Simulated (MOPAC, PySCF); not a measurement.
C2H2Cl2, SMILES `C=C(Cl)Cl`, neutral singlet in the gas phase. 

Cartesian coordinates (Å):
```xyz
6

C     -0.7871    -0.0380     0.0462
C      0.5307     0.0251    -0.0312
Cl     1.5678    -0.8313     1.0351
Cl     1.3499     0.9700    -1.2067
H     -1.4016     0.5190    -0.6474
H     -1.2606    -0.6470     0.8037
```
Charge 0, multiplicity 1.

All levels are single points at this geometry (PBE0-D4/def2-TZVP); Pople sets use spherical d functions. Orbital energies aren't observables, and empty levels follow the basis.

HF/3-21G in PySCF gives HOMO (eV) = -10.38.

Problem. Estimate the HOMO (eV) from each of these levels: B3LYP-D3(BJ)/def2-TZVP in PySCF; PBE0-D4/def2-TZVP in PySCF; BP86/6-31G* in PySCF; PBE/6-31G* in PySCF; PM3 in MOPAC.

Solution. 
```
level                            HOMO (eV)
-------------------------------  ---------
B3LYP-D3(BJ)/def2-TZVP in PySCF      -7.34
PBE0-D4/def2-TZVP in PySCF           -7.58
BP86/6-31G* in PySCF                 -6.32
PBE/6-31G* in PySCF                  -6.22
PM3 in MOPAC                         -9.86
```
